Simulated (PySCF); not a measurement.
Al(Cl)(H)(SH) (AlClH2S), SMILES [SH][AlH][Cl].

The structure is a stationary point at PBE0-D3(BJ)/def2-TZVP. The values are those of a single conformer.

Level of theory: CAM-B3LYP/def2-TZVPD (PySCF).

Isolated molecule, no solvent.

The total energy comes out as -1102.19884 hartree. The point group is Cs and the highest occupied level comes out as -9.39 eV. The lowest empty level comes out as -0.36 eV and the orbital gap comes out as 9.03 eV. The dipole moment comes out as 0.34 D. The quadrupole, principal values (traceless, Buckingham form, about the centre of nuclear charge) is -6.73, 2.99, 3.74 D·Å and the mean static polarisability comes out as 61.7 bohr³ (9.14 Å³). The polarisability, principal values is 50.8, 60.8, 73.5 bohr³.
